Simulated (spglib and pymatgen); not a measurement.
Simulated powder pattern, Cu Kα, λ = 1.54184 Å (kinematic, ideal powder, no thermal factors, no anomalous dispersion; the 14 strongest lines at most, above 1 %, up to 2θ = 90°):

| 2θ (°) | I/Imax (%) |
|---|---|
| 22.29 | 21 |
| 29.47 | 22 |
| 37.27 | 100 |
| 42.17 | 35 |
| 45.49 | 14 |
| 48.21 | 11 |
| 55.14 | 7.4 |
| 61.16 | 11 |
| 63.76 | 20 |
| 65.95 | 4.2 |
| 73.85 | 25 |
| 78.58 | 10 |
| 79.43 | 10.0 |
| 86.91 | 4.0 |

To which candidate does the pattern belong?
(A) MgGa, P4/mmm (No. 123), a = b = 3.0305 Å, c = 3.9880 Å, α = β = γ = 90.00°
(B) MgGa, Pm-3m (No. 221), a = b = c = 3.3295 Å, α = β = γ = 90.00°
(C) MgGa2, Pbam (No. 55), a = 6.6519 Å, b = 16.1870 Å, c = 4.1149 Å, α = β = γ = 90.00°

A, MgGa, P4/mmm (No. 123), a = b = 3.0305 Å, c = 3.9880 Å, α = β = γ = 90.00°

Other candidates: MgGa, DFT-relaxed, Materials Project mp-1094849; MgGa2, DFT-relaxed, Materials Project mp-567539.

Coordinates from mp-1094883 of the Materials Project (computed, not measured). Analysis: spglib and pymatgen, 0.01 Å.
